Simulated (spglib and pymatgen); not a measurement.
An unreduced description of a crystal follows.

```
CELL_PARAMETERS angstrom
      8.73246    -4.58101    -5.07224
     -5.82164     9.16202     0.00000
      5.82164     0.00000     0.00000
ATOMIC_POSITIONS crystal
  Al 0.69083 0.35291 0.57416
  Al 0.69083 0.97671 0.19796
  Cs 0.25575 0.94727 0.32114
  Cs 0.44939 0.54409 0.62750
  O  0.70255 0.17067 0.37434
  O  0.84859 0.51106 0.74032
  O  0.35889 0.74978 0.46894
  O  0.84859 0.97632 0.71628
  O  0.84859 0.51106 0.25102
  O  0.00163 0.32021 0.57526
  O  0.84859 0.97632 0.20558
  O  0.35889 0.24790 0.96706
  Ti 0.01531 0.12780 0.36233
  Ti 0.01531 0.52630 0.76083
```

Task: Reduce this cell to its standard setting and name the space group.

Result: Orthorhombic, point group mm2, Pearson symbol oI28; the primitive cell holds 14 atoms. Sites, in one of the equivalent choices of origin:

Space group Imm2 (No. 44); a = 5.822 Å, b = 9.162 Å, c = 10.144 Å, α = β = γ = 90.00°

```tsv
atom	site	symmetry	x	y	z
Cs	2b	mm2	0.5000	0.0000	0.4515
Cs	2a	mm2	0.0000	0.0000	0.0483
Ti	4d	m..	0.0000	0.1993	0.6685
Al	4d	m..	0.0000	0.3119	0.3308
O	8e	1	0.2447	0.2326	0.2519
O	4d	m..	0.0000	0.2509	0.4968
O	2b	mm2	0.0000	0.5000	0.3249
O	2a	mm2	0.0000	0.0000	0.6754
```

Structure: Materials Project mp-1225829, relaxed with DFT. Worked out with spglib and pymatgen to 0.01 Å.
